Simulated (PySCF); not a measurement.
Gas-phase reaction: 5 GeHCl + 4 HCl → 3 GeHCl₃ + Ge₂H₆

Computed with PySCF and rigid-rotor harmonic-oscillator thermochemistry at 1 bar. † marks an energy on the PBE0/def2-TZVP geometry and frequencies; other levels use their own. MP2 freezes the core. 6-31G* has spherical d functions here. All species are closed-shell singlets. B3LYP is the form with VWN-RPA correlation. Ge: all electrons, no relativistic terms. GeHCl: computed as isolated molecules; such fragments, hydroxides, amides, oligomers or adducts are transient or little studied in the gas. MP2 isn't extrapolated to the basis-set limit; its ΔH°(298 K) is -946.8 kJ in def2-SVP and -960.5 kJ in def2-TZVPP. The harmonic model lacks anharmonicity and excited electronic states, which grow with temperature; levels with a mode under 35 cm⁻¹ are left out. Internal rotation in Ge₂H₆ is treated as a harmonic vibration of one conformer, which makes the entropy rough.

```
level            ΔE electronic, kJ  ΔH°(298 K), kJ  ΔS°(298 K), J/K  ΔG°(1600 K), kJ
---------------  -----------------  --------------  ---------------  ---------------
B3LYP/6-31G*                  -756            -721             -778              473
BLYP/def2-TZVP†               -647            -611             -780              588
MP2/def2-TZVPP†               -996            -961             -780              238
PBE/def2-SVP                  -853            -818             -775              369
PBE/def2-TZVP†                -812            -776             -780              423
```
ΔH° is lowest at MP2/def2-TZVPP† and highest at BLYP/def2-TZVP†. No reference value is set beside these.
